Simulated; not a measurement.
Bond length: PBE against PBE0 for 22 species with Si–H bonds (Å; each level at its own relaxed geometries; where no basis is named, def2-TZVP; DFT functionals carry a dispersion term only where D3 is named).

```
species                                                                  quantity    PBE   PBE0  PBE − PBE0
-----------------------------------------------------------------  --------------  -----  -----  ----------
Ge2H10Si2 (SMILES [GeH3][SiH2][SiH2][GeH3]), singlet               mean Si–H bond  1.499  1.490      +0.009
H2OSi3, O1[Si]2=[SiH][Si@@H]12 (C1), singlet                       mean Si–H bond  1.512  1.498      +0.014
F2H2OSi2, F[Si]1(F)O[SiH2]1 (Cs), singlet                          mean Si–H bond  1.493  1.482      +0.011
ClH5O2Si2 (SMILES O[Si@H](Cl)O[SiH3]), singlet                     mean Si–H bond  1.489  1.479      +0.009
FH3O2Si2, F[SiH]1O[SiH2]O1 (Cs), singlet                           mean Si–H bond  1.485  1.474      +0.010
F2H6Si3 (SMILES F[SiH2][Si@@H](F)[SiH3]), singlet                  mean Si–H bond  1.497  1.488      +0.010
CH6F2Si2 (SMILES F[SiH](F)C[SiH3]), singlet                        mean Si–H bond  1.492  1.483      +0.009
H6O2Si2 (SMILES O[SiH](O)[SiH3]), singlet                          mean Si–H bond  1.497  1.488      +0.009
[H8NSi3]+, singlet                                                 mean Si–H bond  1.485  1.476      +0.010
neopentasilane (SMILES [SiH3][Si]([SiH3])([SiH3])[SiH3]), singlet  mean Si–H bond  1.497  1.488      +0.009
F3H5Si3 (SMILES F[SiH2][SiH](F)[SiH2]F), singlet                   mean Si–H bond  1.497  1.487      +0.010
C2H7ClSi (SMILES CC[SiH2]Cl), singlet                              mean Si–H bond  1.494  1.484      +0.010
H6O3Si3, O[SiH2][SiH]1O[SiH2]O1 (C1), singlet                      mean Si–H bond  1.496  1.485      +0.010
isotetrasilane (SMILES [SiH3][SiH]([SiH3])[SiH3]), singlet         mean Si–H bond  1.498  1.489      +0.009
H8OSi3 (SMILES O[SiH2][SiH2][SiH3]), singlet                       mean Si–H bond  1.498  1.489      +0.009
SiH2Cl2, singlet                                                   mean Si–H bond  1.486  1.475      +0.010
H4SSi2, [SiH2]1[SiH2]S1 (C2v), singlet                             mean Si–H bond  1.492  1.482      +0.010
GeH2Si2, [SiH]1=[Ge]=[SiH]1 (C2v), singlet                         mean Si–H bond  1.505  1.491      +0.013
H8Si4 (SMILES [SiH2]1[SiH2][SiH2][SiH2]1), singlet                 mean Si–H bond  1.499  1.489      +0.010
H9NSi3 (SMILES N[SiH2][SiH2][SiH3]), singlet                       mean Si–H bond  1.500  1.491      +0.009
H6O2Si3 (SMILES O1[SiH2]O[SiH2][SiH2]1), singlet                   mean Si–H bond  1.495  1.485      +0.010
[C4H5Si]+, singlet                                                 mean Si–H bond  1.481  1.471      +0.010
```

Over these rows PBE lies above PBE0 in 22 and below it in 0. Mean signed difference +0.010 Å (median +0.010), mean absolute 0.010 Å. Range: +0.009 (Ge2H10Si2 (SMILES [GeH3][SiH2][SiH2][GeH3]), singlet) to +0.014 (H2OSi3, O1[Si]2=[SiH][Si@@H]12 (C1), singlet); nearest: Ge2H10Si2 (SMILES [GeH3][SiH2][SiH2][GeH3]), singlet; ClH5O2Si2 (SMILES O[Si@H](Cl)O[SiH3]), singlet; CH6F2Si2 (SMILES F[SiH](F)C[SiH3]), singlet; H6O2Si2 (SMILES O[SiH](O)[SiH3]), singlet; neopentasilane (SMILES [SiH3][Si]([SiH3])([SiH3])[SiH3]), singlet; isotetrasilane (SMILES [SiH3][SiH]([SiH3])[SiH3]), singlet; H8OSi3 (SMILES O[SiH2][SiH2][SiH3]), singlet; H9NSi3 (SMILES N[SiH2][SiH2][SiH3]), singlet.

PBE0 is itself an approximate functional, so these are differences between two approximations. How the rows were picked: each rests on the lowest structure that PBE0 found for a species, here main-group singlets alone whose bonds of this kind lie within 0.06 Å of each other, and only if it has the bonds drawn (isomer and cluster sets apart). 67 such values of this class stand on points that pass the checks (modes over 15 cm⁻¹, clear bonding, no singlet with degenerate open orbitals and, where defined, T1 under 0.022 for singlets or 0.03 for open shells and <S²> within 0.1 of the pure value); species with a large T1 in CCSD(T) are not taken. For 65 of them PBE reaches like points (same bonds, angles within 12°, torsions within 30°, angle sums at three-coordinate atoms within 8°) that pass too; the other 2 are left out, so the spread may be understated. These 22, one a species, are a random draw from those not tabulated elsewhere. Differences are taken before rounding.
